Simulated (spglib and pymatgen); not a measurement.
**V₂WO₆ structure problem**

This cell was written in a non-standard basis with a shifted origin.

```
CELL_PARAMETERS angstrom
      0.00000    -4.63052    -8.89454
     -4.63052     4.63052     8.89454
      0.00000     4.63052     0.00000
ATOMIC_POSITIONS crystal
  O  0.96440 0.31952 0.79667
  O  0.70858 0.22400 0.14165
  O  0.36360 0.21872 0.79667
  O  0.64380 0.31952 0.47607
  O  0.70858 0.72400 0.73189
  O  0.96440 0.81952 0.39747
  O  0.29882 0.31424 0.14165
  O  0.04300 0.71872 0.07687
  O  0.36360 0.71872 0.39747
  O  0.04300 0.21872 0.47607
  O  0.64380 0.81952 0.07687
  O  0.29882 0.81424 0.73189
  V  0.33694 0.01912 0.77001
  V  0.67046 0.01912 0.10353
  V  0.67046 0.51912 0.10353
  V  0.33694 0.51912 0.77001
  W  0.00370 0.01912 0.43677
  W  0.00370 0.51912 0.43677
```

### Question
Find the space group, the conventional cell and the occupied Wyckoff positions.

### Answer
Tetragonal, point group 4/mmm, Pearson symbol tP18; the primitive cell holds 18 atoms. Sites, in one of the equivalent choices of origin:

Space group P4₂/mnm (No. 136); a = 4.631 Å, b = 4.631 Å, c = 8.895 Å, α = 90.00°, β = 90.00°, γ = 90.00°

| atom | site | symmetry | x | y | z |
|---|---|---|---|---|---|
| V | 4e | 2.mm | 0.0000 | 0.0000 | 0.3332 |
| W | 2a | m.mm | 0.0000 | 0.0000 | 0.0000 |
| O | 4f | m.2m | 0.2951 | 0.2951 | 0.0000 |
| O | 8j | ..m | 0.3004 | 0.3004 | 0.3397 |

Structure: Materials Project mp-20312, relaxed with DFT. Worked out with spglib and pymatgen to 0.01 Å.
